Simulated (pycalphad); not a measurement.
Phase fractions of Mn-69.03Ti (wt.%)

Computed with pycalphad from the COST 507 light-alloy database (1999), at 1 atm. These are 1990s assessments: newer ones move some temperatures and phases. Amounts are mole fractions of atoms. Kinetics are ignored, which matters at the lower temperatures.

| T (K) | liquid | bcc | BETA_TIMN | ALPHA_TIMN | hcp |
|---|---|---|---|---|---|
| 1625 | 1.000 | - | - | - | - |
| 1550 | [?] | [?] | - | - | - |
| 1475 | 0.153 | 0.847 | - | - | - |
| 1400 | - | 1.000 | - | - | - |
| 1325 | - | 0.957 | 0.043 | - | - |
| 1250 | - | 0.907 | 0.093 | - | - |
| 1175 | - | 0.849 | - | 0.151 | - |
| 1100 | - | [?] | - | [?] | - |
| 1025 | - | 0.759 | - | 0.241 | - |
| 950 | - | 0.722 | - | 0.278 | - |
| 875 | - | 0.690 | - | 0.310 | - |
| 800 | - | - | - | 0.559 | 0.441 |
| 725 | - | - | - | 0.560 | 0.440 |
| 650 | - | - | - | 0.561 | 0.439 |
| 575 | - | - | - | 0.562 | 0.438 |
| 500 | - | - | - | 0.562 | 0.438 |

### Question
Fill in the missing entries.

### Answer

- 1550, liquid: 0.867
- 1550, bcc: 0.133
- 1100, bcc: 0.801
- 1100, ALPHA_TIMN: 0.199

Database names, with the compositions (at.%) that they take in these runs: BETA_TIMN: Mn 52 Ti 48; ALPHA_TIMN: Mn 50 Ti 50.
